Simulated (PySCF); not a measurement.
Gas-phase reaction: 3 SiH2F2 → 2 SiF2 + SiH4 + 2 HF

Energies from PySCF, thermal terms from the rigid-rotor harmonic-oscillator model, ideal gas at 1 bar. The comparison is the NASA 1993 polynomial table, which mixes measured and estimated data. After a fit of one offset per element over all species, the range-separated, M06-2X, PBE0/def2-QZVP and CCSD(T)/def2-TZVPP enthalpies, where run, lie to one side of the table for SiH2F2 (+16 kJ/mol), SiF2 (-43 kJ/mol): a fault of the table's entry, another state or a shared error of the levels is possible; this was not checked at source. † marks an energy on the PBE0/def2-TZVP geometry and frequencies; other levels use their own. CCSD(T) freezes the core. 6-31G* has spherical d functions here. All species are closed-shell singlets. B3LYP is the form with VWN-RPA correlation. For this reaction the table lies outside the span of B3LYP, CCSD(T), M06-2X, MP2, PBE0, r2SCAN, ωB97M-V, ωB97X-V in their largest bases here; which side is off was not settled. CCSD(T) isn't extrapolated to the basis-set limit; its ΔH°(298 K) is 509.1 kJ in def2-SVP and 542.8 kJ in def2-TZVPP. The harmonic model lacks anharmonicity and excited electronic states, which grow with temperature; levels with a mode under 35 cm⁻¹ are left out. The table's entry may be an old estimate for SiH2F2, SiF2 (not checked at source).

ΔH° and ΔS° at 298 K: table 686 kJ, 279 J/K; B3LYP/def2-TZVP† 534 kJ, 278 J/K; CCSD(T)/def2-SVP† 509 kJ, 278 J/K; HF/6-31G* 631 kJ, 280 J/K.

Question: With the heat capacities included, give log10 K at 1400, 1600, 1800, 2000, 2500 K for each.

Answer: 
```tsv
T (K)	table	B3LYP/def2-TZVP†	CCSD(T)/def2-SVP†	HF/6-31G*
1400	-11.0	-5.3	-4.4	-8.7
1600	-7.8	-2.9	-2.1	-5.8
1800	-5.4	-1.1	-0.3	-3.6
2000	-3.5	0.4	1.1	-1.8
2500	-0.1	3.0	3.5	1.3
```
Ten kJ in ΔG° is worth 0.37 decades in K at 1400 K and 0.21 at 2500 K. Holding ΔH° and ΔS° at their 298 K values would give 0.2 (table), 3.4 (B3LYP/def2-TZVP†), 3.9 (CCSD(T)/def2-SVP†) at 2500 K.
